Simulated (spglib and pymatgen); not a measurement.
# CsTa(PO4)2 in C2/m

Space group C2/m (No. 12); a = 8.845 Å, b = 5.291 Å, c = 9.017 Å, α = γ = 90.00°, β = 93.28°

```
atom  site  symmetry       x       y       z
----  ----  --------  ------  ------  ------
Cs      2c       2/m  0.5000  0.5000  0.5000
Ta      2a       2/m  0.0000  0.0000  0.0000
P       4i         m  0.3551  0.0000  0.1918
O       4i         m  0.2086  0.0000  0.0848
O       8j         1  0.4486  0.2366  0.1459
O       4i         m  0.3239  0.0000  0.3524
```

**Question.** Expand the sites to the full conventional cell.

**Answer.** 24 atoms, in fractional coordinates:

| atom | x | y | z |
|---|---|---|---|
| Cs | 0.0000 | 0.0000 | 0.5000 |
| Cs | 0.5000 | 0.5000 | 0.5000 |
| Ta | 0.0000 | 0.0000 | 0.0000 |
| Ta | 0.5000 | 0.5000 | 0.0000 |
| P | 0.1449 | 0.5000 | 0.8082 |
| P | 0.3551 | 0.0000 | 0.1918 |
| P | 0.6449 | 0.0000 | 0.8082 |
| P | 0.8551 | 0.5000 | 0.1918 |
| O | 0.2086 | 0.0000 | 0.0848 |
| O | 0.2914 | 0.5000 | 0.9152 |
| O | 0.7086 | 0.5000 | 0.0848 |
| O | 0.7914 | 0.0000 | 0.9152 |
| O | 0.0514 | 0.2634 | 0.8541 |
| O | 0.0514 | 0.7366 | 0.8541 |
| O | 0.4486 | 0.2366 | 0.1459 |
| O | 0.4486 | 0.7634 | 0.1459 |
| O | 0.5514 | 0.2366 | 0.8541 |
| O | 0.5514 | 0.7634 | 0.8541 |
| O | 0.9486 | 0.2634 | 0.1459 |
| O | 0.9486 | 0.7366 | 0.1459 |
| O | 0.1761 | 0.5000 | 0.6476 |
| O | 0.3239 | 0.0000 | 0.3524 |
| O | 0.6761 | 0.0000 | 0.6476 |
| O | 0.8239 | 0.5000 | 0.3524 |

The structure is the DFT-relaxed one (GGA, GGA+U or r2SCAN) of Materials Project entry mp-559118. By spglib and pymatgen, symprec 0.01 Å.
